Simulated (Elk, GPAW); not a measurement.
An Elk input for a self-consistent single point of MgO (P1, 2 atoms in the cell) (DFT, PBEsol, all-electron FP-LAPW, Elk's shipped species files, LAPW+lo basis):

```
tasks
  0

xctype
  22

rgkmax
  8.0

gmaxvr
  14.0

nxoapwlo
  1

rmtscf
  0.92

stype
  0

swidth
  0.0001

maxscl
  100

scale
  5.604182832

avec
    0.0000000000    0.7071067812    0.7071067812
    0.7071067812    0.0000000000    0.7071067812
    0.7071067812    0.7071067812    0.0000000000

atoms
  2
  'Mg.in'
  1
  0.0051420000  -0.0000180000  -0.0036960000    0.0 0.0 0.0
  'O.in'
  1
  0.4948580000  0.5000180000  0.5036960000    0.0 0.0 0.0

ngridk
  11 11 11
```

Q: Give the GPAW input for the same structure, mesh, smearing and functional.

A: This is the input that was run; spellings and numerical settings could be chosen otherwise.

```python
from ase import Atoms
from ase.units import GPa
from gpaw import GPAW, PW, FermiDirac

atoms = Atoms(['Mg', 'O'],
              cell=[[0.000000, 2.097000, 2.097000],
                    [2.097000, 0.000000, 2.097000],
                    [2.097000, 2.097000, 0.000000]],
              scaled_positions=[[0.005142, -0.000018, -0.003696],
                                [0.494858, 0.500018, 0.503696]],
              pbc=True)

calc = GPAW(mode=PW(950),
            xc='PBEsol',
            kpts=(11, 11, 11),
            occupations=FermiDirac(0.0),
            nbands=-4,
            convergence={'bands': -2},
            symmetry={'symmorphic': False, 'tolerance': 0.0005},
            maxiter=100,
            txt='-')

atoms.calc = calc

energy = atoms.get_potential_energy()
print('Energy (eV):', round(energy, 6))
forces = atoms.get_forces()
print('Forces (eV/Ang):')
print(forces.round(5))
stress = atoms.get_stress()
print('Stress (GPa, Voigt):', (stress / GPa).round(4))
```

Basis, cutoffs, solver keys and any potentials are the target program's own. This input uses DFT PBEsol, plane waves, GPAW PAW datasets PBEsol (made by gpaw-setup).

The starting cell comes from a database of computed structures (which also holds hypothetical and non-ambient phases and stackings), without a prior relaxation at this level. Its atoms were displaced at random from the sites of space group no. 225.
